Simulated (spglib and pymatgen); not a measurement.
**YTl(PSe₃)₂: a form to analyse**

Space group P2₁ (No. 4); a = 6.871 Å, b = 7.663 Å, c = 10.363 Å, α = γ = 90.00°, β = 91.13°

```json
[
 {"atom": "Y", "site": "2a", "symmetry": "1", "x": "0.7155", "y": "0.4980", "z": "0.5020"},
 {"atom": "Tl", "site": "2a", "symmetry": "1", "x": "0.1837", "y": "0.2202", "z": "0.9923"},
 {"atom": "P", "site": "2a", "symmetry": "1", "x": "0.1876", "y": "0.5092", "z": "0.3245"},
 {"atom": "P", "site": "2a", "symmetry": "1", "x": "0.3103", "y": "0.7281", "z": "0.2042"},
 {"atom": "Se", "site": "2a", "symmetry": "1", "x": "0.4245", "y": "0.3095", "z": "0.3302"},
 {"atom": "Se", "site": "2a", "symmetry": "1", "x": "0.4316", "y": "0.3086", "z": "0.6720"},
 {"atom": "Se", "site": "2a", "symmetry": "1", "x": "0.1294", "y": "0.6332", "z": "0.5160"},
 {"atom": "Se", "site": "2a", "symmetry": "1", "x": "0.1000", "y": "0.9388", "z": "0.2328"},
 {"atom": "Se", "site": "2a", "symmetry": "1", "x": "0.9087", "y": "0.4125", "z": "0.2443"},
 {"atom": "Se", "site": "2a", "symmetry": "1", "x": "0.3472", "y": "0.6361", "z": "0.0098"}
]
```

Q: Which reflections appear in the electron diffraction pattern down [011]?

A: one of each Friedel pair, out to 0.51 1/Å (kinematic intensities, thin crystal, no double diffraction; above 0.5 % of the strongest):

| hkl | g (1/Å) | d (Å) | I (%) |
|---|---|---|---|
| 100 | 0.146 | 6.870 | 0.8 |
| 0 1 -1 | 0.162 | 6.161 | 6.7 |
| 1 1 -1 | 0.217 | 4.614 | 2.6 |
| 1 -1 1 | 0.219 | 4.560 | 14 |
| 200 | 0.291 | 3.435 | 15 |
| 0 2 -2 | 0.325 | 3.080 | 100 |
| 2 1 -1 | 0.332 | 3.015 | 48 |
| 2 -1 1 | 0.335 | 2.985 | 100 |
| 1 2 -2 | 0.354 | 2.823 | 57 |
| 1 -2 2 | 0.357 | 2.799 | 23 |
| 300 | 0.437 | 2.290 | 7.8 |
| 2 -2 2 | 0.439 | 2.280 | 0.9 |
| 3 1 -1 | 0.464 | 2.155 | 5.5 |
| 3 -1 1 | 0.468 | 2.138 | 13 |
| 1 3 -3 | 0.507 | 1.974 | 16 |
| 1 -3 3 | 0.510 | 1.961 | 19 |

The structure is the DFT-relaxed one (GGA, GGA+U or r2SCAN) of Materials Project entry mp-1105136. Worked out with spglib and pymatgen to 0.01 Å.
